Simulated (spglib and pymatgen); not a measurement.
The cell below is in an arbitrary setting: basis, origin, orientation and order of atoms are not standard.

```
CELL_PARAMETERS angstrom
      7.29644     3.01173     6.02245
      0.00000     0.00000     6.02245
     14.59287     0.00000     6.02245
ATOMIC_POSITIONS crystal
  Ba 0.08504 0.16902 0.11313
  Ba 0.08504 0.88610 0.89605
  Ba 0.08504 0.16902 0.61313
  Ba 0.08504 0.88610 0.39605
  H  0.58394 0.77811 0.25514
  H  0.69202 0.91844 0.45110
  H  0.58614 0.27701 0.25404
  H  0.58394 0.27811 0.75514
  H  0.08504 0.41410 0.86805
  H  0.08504 0.64102 0.14113
  H  0.08504 0.41410 0.36805
  H  0.08504 0.64102 0.64113
  H  0.69202 0.52970 0.95110
  H  0.47806 0.13668 0.05808
  H  0.58614 0.77701 0.75404
  H  0.47806 0.52542 0.55808
  Pt 0.08504 0.52756 0.75459
  Pt 0.08504 0.52756 0.25459
```

Problem. What is the symmetry of this crystal? Give space group, standard cell and sites.

Solution. Orthorhombic, point group mmm, Pearson symbol oS36; the primitive cell holds 18 atoms. Sites, in one of the equivalent choices of origin:

Space group Cmce (No. 64); a = 14.593 Å, b = 6.023 Å, c = 6.022 Å, α = β = γ = 90.00°

| atom | site | symmetry | x | y | z |
|---|---|---|---|---|---|
| Ba | 8d | 2.. | 0.3585 | 0.0000 | 0.0000 |
| H | 8e | .2. | 0.2500 | 0.2506 | 0.2500 |
| H | 8d | 2.. | 0.1135 | 0.0000 | 0.0000 |
| H | 8f | m.. | 0.0000 | 0.3035 | 0.3056 |
| Pt | 4a | 2/m.. | 0.0000 | 0.0000 | 0.0000 |

The structure is the DFT-relaxed one (GGA, GGA+U or r2SCAN) of Materials Project entry mp-643253. Worked out with spglib and pymatgen to 0.01 Å.
